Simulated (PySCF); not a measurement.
Gas-phase reaction: Si2O2 + 3 C → Si2C + 2 CO

Computed with PySCF and rigid-rotor harmonic-oscillator thermochemistry at 1 bar. † marks an energy on the PBE0/def2-TZVP geometry and frequencies; other levels use their own. 6-31G* has spherical d functions here. Open shells (unrestricted): C (multiplicity 3); the rest are closed-shell singlets. Spin-orbit splitting is ignored; it lowers the true energy and changes the entropy of C. B3LYP is the form with VWN-RPA correlation. Si2O2: computed as isolated molecules; such fragments, hydroxides, amides, oligomers or adducts are transient or little studied in the gas. Warning, point group unlike the PBE0 one: Si2C (B3LYP/6-31G*).

| level | ΔH°(298 K), kJ |
|---|---|
| B3LYP/6-31G* | ? |
| B3LYP/def2-TZVP† | -1386 |
| M06-2X/def2-TZVP† | ? |
| PBE0/def2-SVP† | -1476 |
| r2SCAN/def2-TZVP† | -1377 |
| LDA/def2-TZVP† | ? |

Task: Some entries are withheld; supply them.

Result: 
- B3LYP/6-31G*, ΔH°(298 K), kJ: -1411
- M06-2X/def2-TZVP†, ΔH°(298 K), kJ: -1385
- LDA/def2-TZVP†, ΔH°(298 K), kJ: -1598
